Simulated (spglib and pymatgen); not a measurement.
**Ti$_{3}$Mn(CuS$_{4}$)$_{2}$ in R-3m**

```cif
data_Cu6Mn3S24Ti9
_chemical_formula_sum 'Ti9 Mn3 Cu6 S24'
_space_group_name_H-M_alt 'R-3m :H'
_space_group_IT_number 166
_space_group_name_Hall '-R 3 2"'
_cell_length_a 7.01592
_cell_length_b 7.01592
_cell_length_c 17.61663
_cell_angle_alpha 90.000
_cell_angle_beta 90.000
_cell_angle_gamma 120.000
loop_
_atom_site_label
_atom_site_type_symbol
_atom_site_symmetry_multiplicity
_atom_site_Wyckoff_symbol
_atom_site_fract_x
_atom_site_fract_y
_atom_site_fract_z
_atom_site_occupancy
Ti1 Ti 9 e 0.00000 0.50000 0.00000 1
Mn1 Mn 3 b 0.00000 0.00000 0.50000 1
Cu1 Cu 6 c 0.00000 0.00000 0.12497 1
S1 S 6 c 0.00000 0.00000 0.25425 1
S2 S 18 h 0.17474 0.34948 0.08150 1
```

Do the factor-group analysis of the Γ-point phonons.

Point group -3m, 14 atoms in the primitive cell, 42 modes. Γ = 4A1g + A2g + 5Eg + 2A1u + 7A2u + 9Eu. Acoustic: A2u + Eu. IR active: 6A2u + 8Eu. Raman active: 4A1g + 5Eg. Silent: A2g + 2A1u. (Labels as in phonopy's character tables, standard setting.)

Structure: Materials Project mp-1217139, relaxed with DFT. (spglib and pymatgen; tolerance 0.01 Å.)
